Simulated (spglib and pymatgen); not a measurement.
Total pair distribution g(r) of the ideal crystal, all pairs weighted alike, broadened by a Gaussian of σ = 0.08 Å:

```csv
r (Å),g(r)
2.2,0.00
2.3,0.01
2.4,0.26
2.5,2.54
2.6,5.67
2.7,3.02
2.8,0.41
2.9,0.39
3.0,1.78
3.1,1.79
3.2,0.61
3.3,1.58
3.4,2.23
3.5,0.66
3.6,0.04
3.7,0.00
3.8,0.00
3.9,0.00
4.0,0.04
4.1,0.39
4.2,0.76
4.3,0.34
4.4,0.53
4.5,2.53
4.6,2.76
4.7,0.66
4.8,0.20
4.9,1.09
5.0,2.01
5.1,1.91
5.2,2.41
5.3,1.99
5.4,0.59
5.5,0.04
5.6,0.00
5.7,0.09
5.8,0.82
5.9,1.56
6.0,0.85
```

Which structure gives this pair distribution?
(A) SmZn, Pm-3m (No. 221), a = b = c = 3.6238 Å, α = β = γ = 90.00°
(B) ZnS, P6₃mc (No. 186), a = b = 3.8058 Å, c = 6.2380 Å, α = β = 90.00°, γ = 120.00°
(C) SmZn5, P6/mmm (No. 191), a = b = 5.2903 Å, c = 4.1966 Å, α = β = 90.00°, γ = 120.00°
(D) ZnS, P6₃mc (No. 186), a = b = 3.8089 Å, c = 12.4526 Å, α = β = 90.00°, γ = 120.00°

C, SmZn5, P6/mmm (No. 191), a = b = 5.2903 Å, c = 4.1966 Å, α = β = 90.00°, γ = 120.00°

Other candidates: ZnS, DFT-relaxed, Materials Project mp-10281; ZnS, DFT-relaxed, Materials Project mp-560588; SmZn, DFT-relaxed, Materials Project mp-2165.

Structure: Materials Project mp-567406, relaxed with DFT. By spglib and pymatgen, symprec 0.01 Å.
